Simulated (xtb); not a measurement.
Input file for xtb: GFN2-xTB on C2H4 (SMILES [CH]C), 2S+1 = 1, a spin state set in the input, which need not be the lowest.

```
$ xtb mol.xyz --gfn 2 --opt tight --chrg 0 --uhf 0
6

C      0.96512077    -0.61498417    -0.09489464
C     -0.41581497    -0.00335126     0.00506537
H      1.67458641     0.22187055     0.01922833
H     -0.63645738     0.14186349     1.06991171
H     -1.13568567    -0.69874538    -0.44837221
H     -0.45174916     0.95334676    -0.55093856
```

The log:

```
[...]
           -------------------------------------------------
          |                Calculation Setup                |
           -------------------------------------------------



           -------------------------------------------------
          |                 G F N 2 - x T B                 |
           -------------------------------------------------

        Reference                      10.1021/acs.jctc.8b01176
      * Hamiltonian:
        H0-scaling (s, p, d)           1.850000    2.230000    2.230000
        zeta-weighting                 0.500000
      * Dispersion:
        s8                             2.700000
        a1                             0.520000
        a2                             5.000000
        s9                             5.000000
      * Repulsion:
        kExp                           1.500000    1.000000
        rExp                           1.000000
      * Coulomb:
        alpha                          2.000000
        third order                    shell-resolved
        anisotropic                    true
        a3                             3.000000
        a5                             4.000000
        cn-shift                       1.200000
        cn-exp                         4.000000
        max-rad                        5.000000


          ...................................................
          :                      SETUP                      :
          :.................................................:
          :  # basis functions                  12          :
          :  # atomic orbitals                  12          :
          :  # shells                            8          :
          :  # electrons                        12          :
          :  max. iterations                   250          :
          :  Hamiltonian                  GFN2-xTB          :
          :  restarted?                      false          :
          :  GBSA solvation                  false          :
          :  PC potential                    false          :
          :  electronic temp.          300.0000000     K    :
          :  accuracy                    1.0000000          :
          :  -> integral cutoff          0.2500000E+02      :
          :  -> integral neglect         0.1000000E-07      :
          :  -> SCF convergence          0.1000000E-05 Eh   :
          :  -> wf. convergence          0.1000000E-03 e    :
          :  Broyden damping             0.4000000          :
          :  net charge                          0          :
          :  unpaired electrons                  0          :
          ...................................................

 iter      E             dE          RMSdq      gap      omega  full diag
   1     -6.2174362 -0.621744E+01  0.818E+00    1.30       0.0  T
   2     -6.2293157 -0.118795E-01  0.473E+00    1.24       1.0  T
   3     -6.2296673 -0.351617E-03  0.663E-01    1.15       1.0  T
   4     -6.2303860 -0.718715E-03  0.373E-01    1.23       1.0  T
   5     -6.2308689 -0.482858E-03  0.157E-01    1.22       1.0  T
   6     -6.2308306  0.382465E-04  0.984E-02    1.22       1.0  T
   7     -6.2308797 -0.490979E-04  0.394E-02    1.23       1.0  T
   8     -6.2308868 -0.711357E-05  0.196E-03    1.23      20.9  T
   9     -6.2308868  0.440298E-07  0.298E-03    1.23      13.7  T
  10     -6.2308868 -0.499746E-07  0.937E-05    1.23     435.9  T
  11     -6.2308868  0.151195E-10  0.895E-05    1.23     456.4  T

   *** convergence criteria satisfied after 11 iterations ***

         #    Occupation            Energy/Eh            Energy/eV
      -------------------------------------------------------------
         1        2.0000           -0.6176401             -16.8068
         2        2.0000           -0.5584234             -15.1955
         3        2.0000           -0.4971606             -13.5284
         4        2.0000           -0.4962134             -13.5027
         5        2.0000           -0.4504834             -12.2583
         6        2.0000           -0.3677298             -10.0064 (HOMO)
         7                         -0.3226432              -8.7796 (LUMO)
         8                          0.1187574               3.2316
         9                          0.1411937               3.8421
        10                          0.1500275               4.0825
        11                          0.2071465               5.6367
        12                          0.2310036               6.2859
      -------------------------------------------------------------
                  HL-Gap            0.0450867 Eh            1.2269 eV
             Fermi-level           -0.3451865 Eh           -9.3930 eV

 SCC (total)                   0 d,  0 h,  0 min,  0.004 sec
 SCC setup                      ...        0 min,  0.000 sec (  4.689%)
 Dispersion                     ...        0 min,  0.000 sec (  1.256%)
 classical contributions        ...        0 min,  0.000 sec (  1.146%)
 inte
[...]
...

 iter      E             dE          RMSdq      gap      omega  full diag
   1     -6.2444783 -0.624448E+01  0.618E-05    1.42       0.0  T
   2     -6.2444783 -0.535127E-11  0.360E-05    1.42    1134.3  T
   3     -6.2444783 -0.691003E-12  0.212E-05    1.42    1924.4  T

   *** convergence criteria satisfied after 3 iterations ***

         #    Occupation            Energy/Eh            Energy/eV
      -------------------------------------------------------------
         1        2.0000           -0.6216204             -16.9152
         2        2.0000           -0.5562624             -15.1367
         3        2.0000           -0.5018774             -13.6568
         4        2.0000           -0.4956269             -13.4867
         5        2.0000           -0.4513822             -12.2827
         6        2.0000           -0.3573753              -9.7247 (HOMO)
         7                         -0.3050148              -8.2999 (LUMO)
         8                          0.1311121               3.5677
         9                          0.1383832               3.7656
        10                          0.1560616               4.2467
        11                          0.2538497               6.9076
        12                          0.2970303               8.0826
      -------------------------------------------------------------
                  HL-Gap            0.0523605 Eh            1.4248 eV
             Fermi-level           -0.3311955 Eh           -9.0123 eV

 SCC (total)                   0 d,  0 h,  0 min,  0.001 sec
 SCC setup                      ...        0 min,  0.000 sec (  5.223%)
 Dispersion                     ...        0 min,  0.000 sec (  1.525%)
 classical contributions        ...        0 min,  0.000 sec (  0.704%)
 integral evaluation            ...        0 min,  0.000 sec ( 23.382%)
 iterations                     ...        0 min,  0.000 sec ( 30.942%)
 molecular gradient             ...        0 min,  0.000 sec ( 31.803%)
 printout                       ...        0 min,  0.000 sec (  4.998%)

         :::::::::::::::::::::::::::::::::::::::::::::::::::::
         ::                     SUMMARY                     ::
         :::::::::::::::::::::::::::::::::::::::::::::::::::::
         :: total energy              -6.158587148221 Eh    ::
         :: gradient norm              0.000075091927 Eh/a0 ::
         :: HOMO-LUMO gap              1.424800818367 eV    ::
         ::.................................................::
         :: SCC energy                -6.244478229321 Eh    ::
         :: -> isotropic ES           -0.001958554363 Eh    ::
         :: -> anisotropic ES          0.000352492893 Eh    ::
         :: -> anisotropic XC          0.009314153367 Eh    ::
         :: -> dispersion             -0.001348723434 Eh    ::
         :: repulsion energy           0.085891081100 Eh    ::
         :: add. restraining           0.000000000000 Eh    ::
         :: total charge               0.000000000000 e     ::
         :::::::::::::::::::::::::::::::::::::::::::::::::::::

           -------------------------------------------------
          |                Property Printout                |
           -------------------------------------------------

    * Orbital Energies and Occupations

         #    Occupation            Energy/Eh            Energy/eV
      -------------------------------------------------------------
         1        2.0000           -0.6216204             -16.9152
         2        2.0000           -0.5562624             -15.1367
         3        2.0000           -0.5018774             -13.6568
         4        2.0000           -0.4956269             -13.4867
         5        2.0000           -0.4513822             -12.2827
         6        2.0000           -0.3573753              -9.7247 (HOMO)
         7                         -0.3050148              -8.2999 (LUMO)
         8                          0.1311121               3.5677
         9                          0.1383832               3.7656
        10                          0.1560616               4.2467
        11                          0.2538497               6.9076
        12                          0.2970303               8.0826
      -------------------------------------------------------------
                  HL-Gap            0.0523605 Eh            1.4248 eV
             Fermi-level           -0.3311955 Eh           -9.0123 eV

     #   Z          covCN         q      C6AA      α(0)
     1   6 C        1.902    -0.155    35.511     9.624
     2   6 C        3.750    -0.078    22.051     6.697
     3   1 H        0.922     0.031     2.580     2.512
     4   1 H        0.923     0.112     1.680     2.027
     5   1 H        0.925     0.058     2.220     2.330
     6   1 H        0.924     0.032     2.560     2.502

 Mol. C6AA /au·bohr⁶  :        276.415942
 Mol. C8AA /au·bohr⁸  :       6088.450533
 Mol. α(0) /au        :         25.692412


Wiberg/Mayer (AO) data.
largest (>0.10) Wiberg bond orders for each atom

 ---------------------------------------------------------------------------
     #   Z sym  total        # sym  WBO       # sym  WBO       # sym  WBO
 ---------------------------------------------------------------------------
     1   6 C    2.382 --     2 C    1.216     3 H    0.985     4 H    0.131
     2   6 C    3.990 --     1 C    1.216     6 H    0.963     5 H    0.962
                             4 H    0.850
     3   1 H    0.999 --     1 C    0.985
     4   1 H    0.987 --     2 C    0.850     1 C    0.131
     5   1 H    0.997 --     2 C    0.962
     6   1 H    0.999 --     2 C    0.963
 ---------------------------------------------------------------------------

Topologies differ in total number of bonds
Writing topology from bond orders to xtbtopo.mol

molecular dipole:
                 x           y           z       tot (Debye)
Note: The following floating-point exceptions are signalling: IEEE_DENORMAL
normal termination of xtb
 q only:       -0.393       0.188       0.136
   full:       -0.560       0.726       0.119       2.351
molecular quadrupole (traceless):
                xx          xy          yy          xz          yz          zz
 q only:       -0.022       0.637      -0.328      -0.180       0.081       0.350
  q+dip:        0.326       2.543      -1.018      -0.361       0.152       0.692
   full:       -0.077       2.512      -1.900      -0.534       0.441       1.976

           -------------------------------------------------
          |                Geometry Summary                 |
           -------------------------------------------------

      molecular mass/u    :       28.0532348
   center of mass at/Å    :        0.2084100      -0.2318851      -0.0169552
  moments of inertia/u·Å² :        0.4085421E+01   0.1901124E+02   0.2010705E+02
rotational constants/cm⁻¹ :        0.4126290E+01   0.8867194E+00   0.8383939E+00

 * 3 selected distances

     #   Z          #   Z                                           value/Å
     2   6 C        4   1 H                                       1.1028271 (max)
     2   6 C        5   1 H                                       1.0895428 (min)
     2   6 C        6   1 H                                       1.0949591

 * 1 distinct bonds (by element types)

   Z      Z             #   av. dist./Å        max./Å        min./Å
   1 H    6 C           3     1.0957763     1.1028271     1.0895428


optimized geometry written to: xtbopt.xyz


           -------------------------------------------------
          | TOTAL ENERGY               -6.158587148221 Eh   |
          | GRADIENT NORM               0.000075091927 Eh/α |
          | HOMO-LUMO GAP               1.424800818367 eV   |
           -------------------------------------------------

------------------------------------------------------------------------
------------------------------------------------------------------------
 total:
 SCF:
 ANC optimizer:
```

The run finished.

Cost: roughly 0.09 core-seconds.
